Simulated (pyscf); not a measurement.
This saddle point was located with ωB97X-D3(BJ)/def2-SVP in PySCF.

```
C
C 1 1.3303
H 2 1.0946 1 121.06
H 1 1.0949 2 125.93 3 -173.10
H 2 1.0961 3 117.57 1 179.28
H 1 1.1443 4 114.59 2 -179.41
F 6 1.4331 1 122.56 4 96.50
```
Charge 0, spin multiplicity 2.

Surface: doublet, charge 0. Lowest wavenumbers (cm⁻¹): 480i, 122, 246, 762, 811.

What reaction is this the transition state of?

•H₂C–CH₂–F ⇌ vinyl (•HC=CH₂) + hydrogen fluoride (HF), a 1,1-elimination read from left to right: C–F, C–H broken and F–H formed. At CCSD(T)/def2-TZVPP + ΔMP2(QZVPP) it lies +194.7 kJ/mol from the left side and +97.8 kJ/mol from the right (each side as separated species at their lowest minima found). On the product side the descent ends in a complex, 17.9 kJ/mol under the separated species and 77.9 kJ/mol under the saddle at ωB97X-D3(BJ)/def2-TZVP. At ωB97X-D3(BJ) the barrier from the zero used here is 183.8 kJ/mol. One saddle was located; it need not be the lowest between these sides. The CCSD(T) − MP2 part came from the unnamed code, without density fitting, on the same reference. A UHF reference is spin-contaminated (<S²> up to 0.96), which harms MP2 most.
